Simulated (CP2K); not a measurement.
CP2K 2026.2, DFT, PBE, Gaussian and plane waves, DZVP-MOLOPT bases, GTH-PBE potentials: RbAgBr3, supercell, atoms displaced (from the phase in space group 8, mp-998226) (Br3RbAg), 5 atoms. Basis and mesh were picked for this test and aren't claimed converged.

* **cell**: 5.45, 5.45, 5.45 Å; 90.1, 90.1, 90°
* **distance to the nearest atom**: 2.65 to 3.76 Å
* **task**: scf
* **basis**: Br=DZVP-MOLOPT-SR-GTH-q7 Rb=DZVP-MOLOPT-SR-GTH-q9 Ag=DZVP-MOLOPT-SR-GTH-q11
* **GLOBAL/RUN_TYPE**: ENERGY_FORCE
* **GLOBAL/PRINT_LEVEL**: LOW
* **QS/METHOD**: GPW
* **QS/EPS_DEFAULT**: 1e-12
* **MGRID/CUTOFF**: 400 Ry
* **MGRID/REL_CUTOFF**: 50 Ry
* **SCF/SCF_GUESS**: ATOMIC
* **SCF/EPS_SCF**: 1e-06
* **SCF/MAX_SCF**: 150
* **SCF/DIAGONALIZATION/ALGORITHM**: STANDARD
* **SCF/ADDED_MOS**: 6
* **SCF/SMEAR/METHOD**: FERMI_DIRAC
* **SCF/SMEAR/ELECTRONIC_TEMPERATURE**: [K] 300
* **KPOINTS/SCHEME**: MONKHORST-PACK 4 4 4
* **KPOINTS/GAMMA_CENTERED**: T
* **GLOBAL/PREFERRED_DIAG_LIBRARY**: ELPA (default)
* **MGRID/NGRIDS**: 4 (default)
* **basis functions**: 78

Settings of this run: SCF/MIXING/METHOD = KERKER_MIXING, SCF/MIXING/ALPHA = 0.4, SCF/MIXING/NBUFFER = 8, SCF/MIXING/BETA = 0.5, SCF/MIXING/NSKIP = 0; 2 ranks.

```tsv
step	method	convergence	change of energy (Ha)
1	NoMix/Diag.	2.01283618	-1.02E+02
2	Kerker/Diag.	0.22877217	-3.00E-01
3	Kerker/Diag.	0.00810886	3.95E-01
4	Kerker/Diag.	0.00481471	-4.49E-02
5	Kerker/Diag.	0.00290906	-1.40E-02
6	Kerker/Diag.	0.00178810	-3.21E-03
7	Kerker/Diag.	0.00111710	2.16E-04
8	Kerker/Diag.	0.00070867	1.02E-03
9	Kerker/Diag.	0.00045601	9.78E-04
10	Kerker/Diag.	0.00029726	7.41E-04
11	Kerker/Diag.	0.00019602	5.10E-04
12	Kerker/Diag.	0.00013055	3.35E-04
13	Kerker/Diag.	0.00008768	2.15E-04
14	Kerker/Diag.	0.00005930	1.37E-04
15	Kerker/Diag.	0.00004034	8.65E-05
16	Kerker/Diag.	0.00002756	5.48E-05
17	Kerker/Diag.	0.00001890	3.49E-05
18	Kerker/Diag.	0.00001299	2.24E-05
19	Kerker/Diag.	0.00000895	1.45E-05
20	Kerker/Diag.	0.00000618	9.44E-06
21	Kerker/Diag.	0.00000427	6.20E-06
22	Kerker/Diag.	0.00000295	4.11E-06
23	Kerker/Diag.	0.00000205	2.74E-06
24	Kerker/Diag.	0.00000142	1.84E-06
25	Kerker/Diag.	0.00000098	1.25E-06
```

It converged after 25 SCF steps.

### Question
The cycle is slow. Which setting should be changed?

### Answer
One answer among several that fit: SCF/MIXING/METHOD = PULAY_MIXING (11 SCF steps) or SCF/MIXING/METHOD = BROYDEN_MIXING (12 SCF steps), all else kept. The other changes of this size gave: SCF/MIXING/METHOD = MULTISECANT_MIXING (not converged). The first change moves the result by: energy under 0.001 meV/atom, forces (largest component) under 0.001 meV/Å. Counts are of single runs.
